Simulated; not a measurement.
A user runs the unnamed code on VAgS2O8 (C2/m, 12 atoms in the cell) and asks whether the run is sound. The aim is a self-consistent single point with DFT, PBEsol, plane waves, default PAW files made with PBE.

Cell that was meant: a = 4.8713 Å, b = 4.8713 Å, c = 7.4379 Å, α = 91.23°, β = 91.23°, γ = 65.22°.

Part of the input:

Input for the unnamed code:
```yaml
    - [-0.18922400, 0.00000000, 7.43544300]
  atoms:
    - { symbol: V, position: [0.00000000, 0.00000000, 0.00000000], spin: 2.0 }
    - { symbol: Ag, position: [-0.09461200, 0.00000000, 3.71772200] }
    - { symbol: S, position: [2.93255200, 0.00000000, 1.59958700] }
    - { symbol: S, position: [5.08507400, 0.00000000, 5.83585600] }
    - { symbol: O, position: [2.32620000, 0.00000000, 2.91647800] }
    - { symbol: O, position: [5.69142600, 0.00000000, 4.51896500] }
    - { symbol: O, position: [3.82706100, 1.21748000, 1.45593400] }
    - { symbol: O, position: [4.19056500, -1.21748000, 5.97950900] }
    - { symbol: O, position: [4.19056500, 1.21748000, 5.97950900] }
    - { symbol: O, position: [3.82706100, -1.21748000, 1.45593400] }
    - { symbol: O, position: [1.97705600, 0.00000000, 0.46657400] }
    - { symbol: O, position: [6.04057000, 0.00000000, 6.96886900] }
basis:
  ecutwfc: 420.0
kpoints:
```

The program printed (abridged):

```
WARN dft: RAYON_NUM_THREADS=1 ignored (pool sized by the plan → 1); use --threads N
Pseudopotentials: kind: paw
   [... lines left out ...]
PAW frozen core: O, regenerated for the run's functional, and the local potential with it
Initial density: superposition of atomic densities (chi_scale 0.1, normalization cell, long waves kept (reshape's long-wave potential 0.94 eV rms))
Starting moments: Σ|m| = 2 μB on 1 of 12 sites
Initial wavefunctions: pseudopotential atomic-orbital guess
Eigensolver: davidson
Functional: x = pbesol(κ = 0.804, μ = 0.12345679012345678), c = pbesol(β = 0.046)
SCF iter   1: F=—  HF=-14393.749935 eV  |F-HF|=—  |Δ(HF+E_count)|=         —  Δρ=2.25e-1 (↑1.66e-1 ↓2.25e-1)  dr2=2.31e2  dr2_m=2.64e0  M=0.000 μB ∫|m|=0.167 μB  β_m=0.30  ethr=3.10e-3  ⟨swp⟩=12.8  Hψ=8416  notcnv=0  defer=21
Mixer restart at iter 1: flushing history
all-band conjugate gradients solve this SCF's bands
preconditioner: auto → Resta (q_TF=auto, 2.487 Å⁻¹)
   [... lines left out ...]
SCF iter  21: F=—  HF=-14499.167228 eV  |F-HF|=—  |Δ(HF+E_count)|=   3.15e-8  Δρ=1.53e-6 (↑1.53e-6 ↓1.14e-6)  dr2=8.61e-9  dr2_m=5.74e-10  M=-0.000 μB ∫|m|=0.001 μB  β_m=0.62  ethr=2.05e-11  ⟨swp⟩=3.0  Hψ=2532  notcnv=0  defer=132
SCF iter  22: F=-14499.167228 eV  HF=-14499.167228 eV  |F-HF|=1.32e-9  |Δ(HF+E_count)|=   7.38e-9  Δρ=7.69e-7 (↑7.69e-7 ↓6.00e-7)  dr2=3.54e-9  dr2_m=6.03e-11  M=-0.000 μB ∫|m|=0.000 μB  ethr=9.36e-12  ⟨swp⟩=17.8  Hψ=8353  notcnv=0
SCF 1 converged in 22 iterations: F = -14499.167228 eV  dr2 = 3.54e-9
WARN: the starting moments were not kept: the SCF closed with an absolute magnetisation of 2.6e-4 μB, where they sum to 2 μB in size (1 site) …
   [... lines left out ...]
Absolute magnetization: 0.0003 μB (∫|ρ↑−ρ↓|, with the PAW one-centre terms)
Free energy (F): -14499.167228 eV
Fermi energy:    8.516561 eV
   [... lines left out ...]
  atom  12  O   6070.52481096 -3661.95068176 -8025.05549105
--- Stress (GPa, compression-positive) ---
     1370.578771    -688.428445   -1490.952275
     -688.428436     761.233665     906.650105
    -1490.952271     906.650093    3262.972680
  P = ⅓ Tr σ = 1798.2617 GPa (17982.617 kbar)
  The stress holds the Pulay correction. Without it, at fixed plane waves, as pw.x and ABINIT print it: P = 1773.4565 GPa
```

Can these results be used? Check the input.

The run is not sound. The fault is fractional and Cartesian coordinates mixed up. Numbers meant as fractions of the cell vectors were read as lengths, or the reverse, so the atoms sit in the wrong places. To fix it, make label and numbers agree, by changing either. The run converged in 22 iterations without an error; against the sound input the free energy rises by 180 eV/atom, the pressure goes from -4.07 to 1798 GPa, the largest force goes from 0.587 to 10980 eV/Å and the size of the net moment goes from 0.17 to 0.00 μB/atom.

The sound input it was made from differs as follows (other fixes are possible):
```diff
-    - { symbol: Ag, position: [-0.09461200, 0.00000000, 3.71772200] }
-    - { symbol: S, position: [2.93255200, 0.00000000, 1.59958700] }
-    - { symbol: S, position: [5.08507400, 0.00000000, 5.83585600] }
-    - { symbol: O, position: [2.32620000, 0.00000000, 2.91647800] }
-    - { symbol: O, position: [5.69142600, 0.00000000, 4.51896500] }
-    - { symbol: O, position: [3.82706100, 1.21748000, 1.45593400] }
-    - { symbol: O, position: [4.19056500, -1.21748000, 5.97950900] }
-    - { symbol: O, position: [4.19056500, 1.21748000, 5.97950900] }
-    - { symbol: O, position: [3.82706100, -1.21748000, 1.45593400] }
-    - { symbol: O, position: [1.97705600, 0.00000000, 0.46657400] }
-    - { symbol: O, position: [6.04057000, 0.00000000, 6.96886900] }
+    - { symbol: Ag, position: [0.00000000, 0.00000000, 0.50000000] }
+    - { symbol: S, position: [0.36229000, 0.36229000, 0.21513000] }
+    - { symbol: S, position: [0.63771000, 0.63771000, 0.78487000] }
+    - { symbol: O, position: [0.29249000, 0.29249000, 0.39224000] }
+    - { symbol: O, position: [0.70751000, 0.70751000, 0.60776000] }
+    - { symbol: O, position: [0.23895000, 0.70273000, 0.19581000] }
+    - { symbol: O, position: [0.76105000, 0.29727000, 0.80419000] }
+    - { symbol: O, position: [0.29727000, 0.76105000, 0.80419000] }
+    - { symbol: O, position: [0.70273000, 0.23895000, 0.19581000] }
+    - { symbol: O, position: [0.24235000, 0.24235000, 0.06275000] }
+    - { symbol: O, position: [0.75765000, 0.75765000, 0.93725000] }
```

With that input, the run converged in 13 iterations: free energy E − TS (on the zero of these files) -16660.6049 eV; Fermi level (on the code's own zero) 6.24 eV; pressure -4.07 GPa; largest force (vector length) 0.587 eV/Å; size of the cell's spin moment 2.00 μB (DFT, PBEsol, plane waves, default PAW files made with PBE).

On the sound input: the starting cell comes from a database of computed structures (which also holds hypothetical and non-ambient phases and stackings), without a prior relaxation at this level. With one magnetic atom in the cell only a parallel order is possible. With a pressure of about -4 GPa the cell is away from its equilibrium volume at this level. The unnamed code's pressure includes its estimate of the finite-basis (Pulay) stress. Without the estimate this run gives -4.73 GPa. Without a gap this mesh is coarse (it stands for a supercell whose shortest vector is 15 Å).
